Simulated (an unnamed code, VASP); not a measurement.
**TiSeO in two plane-wave programs**

Wanted: the spread between two codes on one cell, functional and k mesh. Of the first pair: The structure shown is the start of the unnamed-code relaxation below; VASP solves that cell, so the two are compared at the walk's first step.

Program: the unnamed code. Level of theory: plane waves, with VASP 6.6.1 beside it; PBE. Results are calculated unless marked as measured.

**1. Set-up**

The cell holds 3 atoms: 1 Se, 1 Ti and 1 O. Its edges and angles: a = 3.170 Å, b = 3.170 Å, c = 29.108 Å, α = 90.0°, β = 90.0°, γ = 120.0°. Vacuum lies along c. The height across the vacuum is the one that the program set for its solve, not the one typed.

**2. The unnamed code: relaxation, PBE**

The unnamed code runs on its default PAW (the set named soft_2) files.

The two programs are compared at the cell with which this relaxation starts, whose forces are those of its first step.

input.yaml reads:

```yaml
crystal:
  lattice:
    - [3.17024667, 0.0, 0.0]
    - [-1.58512333, 2.74551415, 0.0]
    - [0.0, 0.0, 18.92030911]
  atoms:
    - { symbol: Se, position: [0.66666667, 0.33333333, 0.57013807] }
    - { symbol: Ti, position: [0.0, 0.0, 0.49375367] }
    - { symbol: O, position: [0.33333333, 0.66666667, 0.42986193] }
  periodic: [true, true, false]
kpoints:
  mp_grid: { grid: [10, 10, 1] }
scf:
  occupations: { method: fermi_dirac, width: 0.05 }
hamiltonian:
  xc: pbe
  pseudopotentials: { kind: paw }
output:
  forces: true
  stress: true
relax:
  f_tol: 0.02
  max_steps: 50
  cell: {}
```

Run with:

```console
$ dft run input.yaml --threads 4 --pin off --max-ram 8192MiB --backend cpu --events-out ev --progress --plain --runs-dir out
```

Numbers of over 12 decimals in the logs are rounded to 6 here.

Output:

```text
Warning: crystal.periodic: the lattice vector that does not repeat stood 0.000° off the slab's normal, 18.920 Å along it as the deck builds it. The run solves the slab on a vector along the normal, 29.108 Å long, with every atom where it was (on the deck's vector they left 16.27 Å outside them, and the widest stretch free of ions among them is 1.45 Å). A fractional position that the run reports is one of the run's ce [...]
crystal.periodic: the lattice vector that does not repeat stood 0.000° off the slab's normal, 18.920 Å along it as the deck builds it. The run solves the slab on a vector along the normal, 29.108 Å long, with every atom where it was (on the deck's vector they left 16.27 Å outside them, and the widest stretch free of ions among them is 1.45 Å). A fractional position that the run reports is one of the run's cell, which [...]
Engine: dft, x86_64-unknown-linux-gnu
Pseudopotentials: kind: paw
Pseudopotential: Se, paw, valence charge 16, recommended cutoff 420 eV (normal), Se.paw
Pseudopotential: Ti, paw, valence charge 12, recommended cutoff 420 eV (normal), Ti.paw
Pseudopotential: O, paw, valence charge 6, recommended cutoff 420 eV (normal), O.paw
Functional definition: PBE
  parameter kappa = 0.804
  parameter beta = 0.066725
  exchange = pbe_x(kappa = kappa, mu = beta*pi^2/3)
  correlation = pbe_c(beta = beta)
Crystal: 3 atoms, lattice volume = 253.356 Å³
Basis set: ecut = 420 eV, 4945 PW (Γ), exchange–correlation on 48×48×400 points (8 copies of the dense FFT grid, shifted against one another)
Bands: 21, of which v1, the nominal top of the filled ones, is band 17 counted from 1 (16 counted from 0)
Symmetry: 6 space group operations
Space group: P3m1 (ITA 156), of the structure as read, at distance tolerance 6.3e-5 Å
k-points: 14 of 100 (time reversal used)
Non-local potential: Se, projectors of the file, l = 0: 2, l = 1: 2, l = 2: 3, l = 3: 1
Non-local potential: Ti, projectors of the file, l = 0: 3, l = 1: 2, l = 2: 3, l = 3: 1
Non-local potential: O, projectors of the file, l = 0: 2, l = 1: 2, l = 2: 1
PAW form: soft (Blöchl's): semilocal exchange-correlation on the pseudo side does not see the compensation charge
PAW one-centre angular grid: Se, 590 points (default); XC on 64 Gauss nodes
PAW one-centre angular grid: Ti, 590 points (default); XC on 64 Gauss nodes
PAW one-centre angular grid: O, 110 points (default); XC on 64 Gauss nodes
Initial density: superposition of atomic densities (neutral atoms: chi_scale 0, normalization atom), corrected by the library's trained network
Initial wavefunctions: pseudopotential atomic-orbital guess
Functional: x = pbe(κ = 0.804, μ = 0.219515), c = pbe(β = 0.066725)
SCF iter   1: F=—  HF=-8537.969148 eV  |F-HF|=—  |Δ(HF+E_count)|=         —  Δρ=3.18e-3  dr2=9.99e-2  ethr=1.77e-3  ⟨swp⟩=12.9  Hψ=2143  notcnv=0
[...]
SCF iter   4: F=—  HF=-8539.611057 eV  |F-HF|=—  |Δ(HF+E_count)|=   6.50e-5  Δρ=2.52e-5  dr2=1.80e-6  ethr=3.27e-8  ⟨swp⟩=3.0  Hψ=520  notcnv=0
SCF iter   5: F=-8539.611057 eV  HF=-8539.611057 eV  |F-HF|=6.58e-8  |Δ(HF+E_count)|=   5.42e-8  Δρ=4.79e-6  dr2=3.31e-8  ethr=4.03e-10  ⟨swp⟩=5.4  Hψ=1559  notcnv=0
SCF 5 converged in 5 iterations: F = -8539.611057 eV  dr2 = 3.31e-8
relax step   5: F+E_penalty+E_count = -8539.61105679 eV  Δ(F+E_penalty+E_count) = +4.865e-6 eV  max|allowed force component| = 6.575e-3 eV/Å  Δτ_max = 0.0018 Å  P = +0.006 N/m  Ω = 262.447 Å³  energy of the carried Pulay correction = -2.913e-3 eV  fix = [c, alpha, beta]  reactions: c +0.000 N/m  (5 SCF iters, dr2 threshold 1.37e-7 eV, accepted)
[...]
relax step   6: F+E_penalty+E_count = -8539.61443083 eV  Δ(F+E_penalty+E_count) = -3.374e-3 eV  max|allowed force component| = 6.037e-3 eV/Å  Δτ_max = 0.0000 Å  P = +0.071 N/m  Ω = 262.447 Å³  fix = [c, alpha, beta]  reactions: c +0.000 N/m  stress off target by 7.08e-2 N/m on what of the cell is left free  SCF on the basis re-selected at this cell (its energy is not comparable with the rows above)  (8 SCF iters)
[...]
relax step   7: F+E_penalty+E_count = -8539.61438362 eV  Δ(F+E_penalty+E_count) = +4.721e-5 eV  max|allowed force component| = 4.888e-4 eV/Å  Δτ_max = 0.0005 Å  P = +0.002 N/m  Ω = 262.668 Å³  energy of the carried Pulay correction = -6.460e-5 eV  fix = [c, alpha, beta]  reactions: c +0.000 N/m  (5 SCF iters, dr2 threshold 7.83e-9 eV, accepted)
[...]
relax step   8: F+E_penalty+E_count = -8539.61444673 eV  Δ(F+E_penalty+E_count) = -6.311e-5 eV  max|allowed force component| = 5.133e-4 eV/Å  Δτ_max = 0.0000 Å  P = +0.003 N/m  Ω = 262.668 Å³  fix = [c, alpha, beta]  reactions: c +0.000 N/m  stress off target by 3.24e-3 N/m on what of the cell is left free  SCF on the basis re-selected at this cell (its energy is not comparable with the rows above)  (7 SCF iters)
basis re-selected at this cell: Δ(F+E_penalty+E_count) = -6.311e-5 eV, ΔP = +0.001 N/m vs the last step (what re-selecting the basis moved, of the pressure what is left beyond the Pulay correction that the steps carried, after the strain that the cell walked since its last selection, with what the two solves' SCF thresholds leave and, on support functions, any second-order correction that the steps lacked; it is no m [...]
SCF converged after 7 iterations
Free energy (F): -8539.614447 eV
Harris-Foulkes:  -8539.614447 eV  (|F-HF|=1.76e-8)
Internal energy: -8539.608144 eV  (E = F + TS)
E sigma→0 (E₀):  -8539.611295 eV
Entropy (-TS):   -0.006303 eV (-2.101 meV/atom)
Fermi energy:    -4.329149 eV
--- Per-component energies (eV) ---
  E_band       = -1067.169016
  E_kinetic    = 565.709671
  E_local      = -72646.387689  (includes V_loc(G=0)·N_el)
  E_nonlocal   = -542.091390
  E_hartree    = 35928.086872
  E_xc         = -276.470735
  E_vxc        = -315.560578  (∫ρ·V_xc dr)
  E_paw        = -3115.304604  (= ΣΔE_a)
  E_vpaw       = 14.985237  (= ΣTr[D̂ρ^β])
  E_aug_tail   = 0.002005  (compensation charges beyond the density's cutoff)
  E_ewald      = 31546.847727
  E_smearing   = -0.006303  (= −TS)
  E_closure    = 0.000000  (closes the sum)
  Σ components = -8539.614447   (vs F -8539.614447, Δ=0.00e0)
--- Forces (eV/Å), atoms counted from 1 ---
  atom   1  Se     0.00000000    -0.00000000     0.00034675
  atom   2  Ti    -0.00000000     0.00000000     0.00016612
  atom   3  O     -0.00000000     0.00000000    -0.00051348
  max |Σ_I F_I| component: 6.12e-7 eV/Å
--- 2D stress c σ (N/m, compression-positive) ---
        0.003243       0.000000      -0.000000
        0.000000       0.003243       0.000000
       -0.000000       0.000000       0.000000
  P = ½ c Tr σ = 0.0032 N/m
--- Relaxed structure (6 steps of the walk, 6 accepted, 2 SCFs on fresh bases) ---
  F+E_penalty+E_count = -8539.61444673 eV   max|allowed force component| = 5.133e-4 eV/Å   (the final SCF, on the basis selected at the relaxed cell)
  cell:  # Å, volume = 262.6677 Å³
    - [3.227980, -2.939321692380204e-9, 0]
    - [-1.613990, 2.795512, 0]
    - [0, 0, 29.108136]
  atoms:
    - { symbol: Se, position: [0.666667, 0.333333, 0.372479] }
    - { symbol: Ti, position: [-9.242797549637192e-18, 0, 0.311873] }
    - { symbol: O, position: [0.333333, 0.666667, 0.286589] }
```

It took 15 s on 4 threads of Intel Xeon Platinum 8488C (Sapphire Rapids), shared host; peak memory 0.65 GiB.

**3. VASP: single point, PBE, start cell, pair 1**

The same cell, functional, mesh and smearing now go to VASP, with its own data sets.

Lines of VASP's logs that name or quote its potential files are left out.

INCAR reads:

```
SYSTEM = TiSeO
PREC = Accurate
ENCUT = 520
EDIFF = 1E-06
NELM = 120
ISMEAR = -1
SIGMA = 0.05
LREAL = .FALSE.
ALGO = Normal
GGA = PE
NBANDS = 18
LASPH = .TRUE.
LORBIT = 11
LWAVE = .FALSE.
LCHARG = .FALSE.
ISIF = 2
LDIPOL = .TRUE.
IDIPOL = 3
DIPOL = 0.5 0.5 0.324
LVHAR = .TRUE.
GGA_COMPAT = .FALSE.
EFERMI = MIDGAP
NELMDL = -8
```

POSCAR reads:

```
TiSeO
1.0
    3.1702470000      0.0000000000      0.0000000000
   -1.5851230000      2.7455140000      0.0000000000
    0.0000000000      0.0000000000     29.1081360000
Se Ti O
1 1 1
Direct
    0.6666663957      0.3333332119      0.3705901676
    0.0000000000      0.0000000000      0.3209402347
    0.3333332889      0.6666667881      0.2794105744
```

KPOINTS reads:

```
Automatic mesh
0
Gamma
10 10 1
0 0 0
```

The projector-augmented-wave data sets are Se, Ti_sv and O (PBE family, release 64).

Run with:

```console
$ mpirun -np 1 vasp_std
```

Output:

```text
[banner, memory and clock lines left out]
running    1 mpi-ranks, on    1 nodes
 distrk:  each k-point on    1 cores,    1 groups
 distr:  one band on    1 cores,    1 groups

 POSCAR found type information on POSCAR SeTiO
 POSCAR found :  3 types and       3 ions
 LDA part: xc-table for (Slater+PW92), standard interpolation
 POSCAR, INCAR and KPOINTS ok, starting setup
 FFT: planning ... GRIDC
 FFT: planning ... GRID_SOFT
 FFT: planning ... GRID
 WAVECAR not read
 entering main loop
       N       E                     dE             d eps       ncg     rms          rms(c)
DAV:   1     0.200071649781E+03    0.20007E+03   -0.11039E+04   616   0.102E+03
DAV:   2     0.672302695571E+01   -0.19335E+03   -0.18869E+03   688   0.268E+02
DAV:   3    -0.243691420378E+02   -0.31092E+02   -0.30871E+02   796   0.104E+02
DAV:   4    -0.258172938699E+02   -0.14482E+01   -0.14445E+01   710   0.216E+01
DAV:   5    -0.258944736249E+02   -0.77180E-01   -0.77163E-01   764   0.379E+00
DAV:   6    -0.258950682944E+02   -0.59467E-03   -0.59465E-03   702   0.460E-01
DAV:   7    -0.258950844968E+02   -0.16202E-04   -0.16202E-04   750   0.630E-02
DAV:   8    -0.258950846353E+02   -0.13857E-06   -0.13853E-06   678   0.672E-03    0.167E+01
DAV:   9    -0.230149135811E+02    0.28802E+01   -0.42385E+01   750   0.600E+01    0.172E+01
DAV:  10    -0.216964618132E+02    0.13185E+01   -0.68917E+01   714   0.442E+01    0.753E+00
DAV:  11    -0.205773112433E+02    0.11192E+01   -0.61304E+00   694   0.226E+01    0.219E+00
DAV:  12    -0.205675788993E+02    0.97323E-02   -0.37969E-01   618   0.450E+00    0.101E+00
DAV:  13    -0.205724671980E+02   -0.48883E-02   -0.42151E-02   612   0.162E+00    0.778E-01
DAV:  14    -0.205660787452E+02    0.63885E-02   -0.80185E-02   610   0.213E+00    0.256E-01
[...]
DAV:  22    -0.205655972021E+02   -0.52130E-04   -0.12917E-05   578   0.257E-02    0.931E-03
DAV:  23    -0.205656199644E+02   -0.22762E-04   -0.10579E-05   556   0.200E-02    0.152E-03
DAV:  24    -0.205656401106E+02   -0.20146E-04   -0.10753E-06   490   0.497E-03    0.163E-03
DAV:  25    -0.205656537820E+02   -0.13671E-04   -0.74098E-07   490   0.338E-03    0.553E-04
DAV:  26    -0.205656586546E+02   -0.48726E-05   -0.15239E-07   484   0.176E-03    0.397E-04
DAV:  27    -0.205656615516E+02   -0.28971E-05   -0.75732E-08   438   0.119E-03    0.172E-04
DAV:  28    -0.205656631868E+02   -0.16352E-05   -0.47313E-08   448   0.858E-04    0.131E-04
DAV:  29    -0.205656635578E+02   -0.37094E-06   -0.63829E-09   402   0.439E-04
   1 F= -.20565664E+02 E0= -.20564610E+02  d E =-.210799E-02
```

[end of part 1 of 2]

[Lines on the potential files, build, host, timing and source positions are cut from VASP's logs without a mark.]

[Logs are printed without paths, hosts, clocks, repeated set-up lines and the standing remarks that a program may print on its own settings, such as how far it seeks lower states.]

[Hosts, paths, dates, database ids (printed as entryN), source tags and the programs' standing remarks are cut or masked in the printed files.]

[VASP runs that did not converge can be left out without a line of their own.]
